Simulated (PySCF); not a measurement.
Gas-phase reaction: Si2C + 3 CO2 ⇌ Si2O2 + 4 CO

Energies from PySCF, thermal terms from the rigid-rotor harmonic-oscillator model, ideal gas at 1 bar. † marks an energy on the PBE0/def2-TZVP geometry and frequencies; other levels use their own. 6-31G* has spherical d functions here. All species are closed-shell singlets. B3LYP is the form with VWN-RPA correlation. Si2O2: computed as isolated molecules; such fragments, hydroxides, amides, oligomers or adducts are transient or little studied in the gas. Warning, point group unlike the PBE0 one: Si2C (B3LYP/6-31G*, HF/6-31G*).

| level | ΔH°(298 K), kJ |
|---|---|
| B3LYP/6-31G* | -104 |
| HF/6-31G* | -328 |
| M06-2X/def2-TZVP† | [?] |
| r2SCAN/def2-TZVP† | -86 |
| ωB97X-V/def2-TZVP† | [?] |

What belongs in the gaps?


- M06-2X/def2-TZVP†, ΔH°(298 K), kJ: -239
- ωB97X-V/def2-TZVP†, ΔH°(298 K), kJ: -223
